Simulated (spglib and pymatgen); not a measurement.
Space group P4/nmm, origin choice 1 (No. 129); a = b = 3.9032 Å, c = 15.8384 Å, α = β = γ = 90.00°

```json
[
 {"atom": "Sr", "site": "2c", "symmetry": "4mm", "x": "0.0000", "y": "0.5000", "z": "0.1832"},
 {"atom": "Sr", "site": "2c", "symmetry": "4mm", "x": "0.0000", "y": "0.5000", "z": "0.4132"},
 {"atom": "Ga", "site": "2c", "symmetry": "4mm", "x": "0.5000", "y": "0.0000", "z": "0.3112"},
 {"atom": "Cu", "site": "2a", "symmetry": "-4m2", "x": "0.0000", "y": "0.0000", "z": "0.0000"},
 {"atom": "S", "site": "2c", "symmetry": "4mm", "x": "0.5000", "y": "0.0000", "z": "0.0897"},
 {"atom": "O", "site": "2c", "symmetry": "4mm", "x": "0.5000", "y": "0.0000", "z": "0.4311"},
 {"atom": "O", "site": "4f", "symmetry": "2mm.", "x": "0.0000", "y": "0.0000", "z": "0.2872"}
]
```

The cell is strained by -2 % along [110]; perpendicular directions and fractional coordinates are kept.

**Question.** What space group results, and how do the sites split?

**Answer.** Orthorhombic, point group mmm (order 8, from 16), Pearson symbol oS32. Geometry alone; nothing is said of energy. Sites in one of the equivalent settings:

Space group Cmme (No. 67); a = 5.4095 Å, b = 5.5199 Å, c = 15.8384 Å, α = 90.00°, β = 90.00°, γ = 90.00°

| atom | site | symmetry | x | y | z |
|---|---|---|---|---|---|
| Sr | 4g | mm2 | 0.0000 | 0.2500 | 0.1832 |
| Sr | 4g | mm2 | 0.0000 | 0.2500 | 0.4132 |
| Ga | 4g | mm2 | 0.0000 | 0.2500 | 0.6888 |
| Cu | 4a | 222 | 0.2500 | 0.0000 | 0.0000 |
| S | 4g | mm2 | 0.0000 | 0.7500 | 0.0897 |
| O | 4g | mm2 | 0.0000 | 0.2500 | 0.5689 |
| O | 8l | ..2 | 0.2500 | 0.0000 | 0.2872 |

The structure is the DFT-relaxed one (GGA, GGA+U or r2SCAN) of Materials Project entry mp-9425. (spglib and pymatgen; tolerance 0.01 Å.)
